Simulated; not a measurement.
One composition, many first guesses: [Al(Me)F2]+. Multiplicity 2 throughout.

Start A:

```xyz
7

Al     0.8149     0.6388     0.0257
C     -0.7383    -0.5737    -0.0226
H     -0.5408    -1.4446    -0.6476
H     -1.6147    -0.0615    -0.4176
H     -0.9776    -0.9477     0.9728
F      0.7657     2.1932    -0.5246
F      2.2907     0.1955     0.6140
```
Charge +1, spin multiplicity 2.

The numbers are results of PBE0/def2-TZVP, unrestricted, not measurements.

|  | start | first stationary point | final structure | point group; torsions F6-Al1-C2-H3 (°) | ΔE (kcal/mol) |
|---|---|---|---|---|---|
| A | reference geometry (rough parent molecule geometry) | very flat minimum | same bonds | Cs; 119 | 0.0 |
| B | torsions set: F6-Al1-C2-H3 = -60 deg | very flat minimum | same bonds | Cs; -60 | 0.0 |
| C | torsions set: F6-Al1-C2-H3 = 0 deg | not proven a minimum | same bonds | Cs; 0 | 0.0 |
| D | flat 2D drawing taken as the geometry | first-order saddle (C2v; mode on H; against the end: Al–C 2.15 against 2.22 Å; sorted bond angles differing by up to 82°, perhaps another electronic state) | same bonds | Cs; 90 | 0.0 |
| E | torsions set: F6-Al1-C2-H3 = 60 deg | very flat minimum | same bonds | Cs; 58 | 0.0 |
| F | torsions set: F6-Al1-C2-H3 = 90 deg | very flat minimum | same bonds | Cs; 89 | 0.0 |

A symmetric start tends to keep its symmetry and may stop on a saddle point; such points were followed down their imaginary modes. ΔE is the electronic energy of the final structure above the lowest one found. Bonds are judged by distance (1.2 times the sum of covalent radii, 1.32 for bridging hydrogen, 1.5 where pieces are held stiffly; atoms across a flat four-ring of two O, N, S or halogen bridges, and doubly bridged s-block atoms, are not joined). A few starts can't show that the lowest structure is among them.
